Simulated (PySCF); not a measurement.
Gas-phase reaction: 4 (CH3)2Si = 2 SiH3 + C4H2 + 2 (CH3)2SiH2

Computed with PySCF and rigid-rotor harmonic-oscillator thermochemistry at 1 bar. † marks an energy on the PBE0/def2-TZVP geometry and frequencies. CCSD(T) freezes the core. Open shells (unrestricted): SiH3 (multiplicity 2); the rest are closed-shell singlets. B3LYP is the form with VWN-RPA correlation. No R ln 2 is added for the mirror-image form of (CH3)2Si. (CH3)2Si: computed as isolated molecules; such fragments, hydroxides, amides, oligomers or adducts are transient or little studied in the gas. CCSD(T) isn't extrapolated to the basis-set limit; its ΔH°(298 K) is 63.7 kJ in def2-SVP and 90.4 kJ in def2-TZVPP. The harmonic model lacks anharmonicity and excited electronic states, which grow with temperature; levels with a mode under 35 cm⁻¹ are left out. Internal rotation in (CH3)2Si, (CH3)2SiH2 is treated as a harmonic vibration of one conformer, which makes the entropy rough.

```
level               ΔE electronic, kJ  ΔH°(298 K), kJ  ΔS°(298 K), J/K  ΔG°(2500 K), kJ
------------------  -----------------  --------------  ---------------  ---------------
B3LYP/def2-TZVP†                  119              58               87             -179
CCSD(T)/def2-SVP†                 124              64               87             -174
HF/def2-TZVP†                       9             -51               87             -289
M06-2X/def2-TZVP†                 176             116               87             -122
PBE0/def2-QZVP†                   164             103               87             -134
r2SCAN/def2-TZVP†                  97              37               87             -201
ωB97M-V/def2-TZVP†                201             140               87              -98
```
ΔH° is lowest at HF/def2-TZVP† and highest at ωB97M-V/def2-TZVP†. No reference value is set beside these.
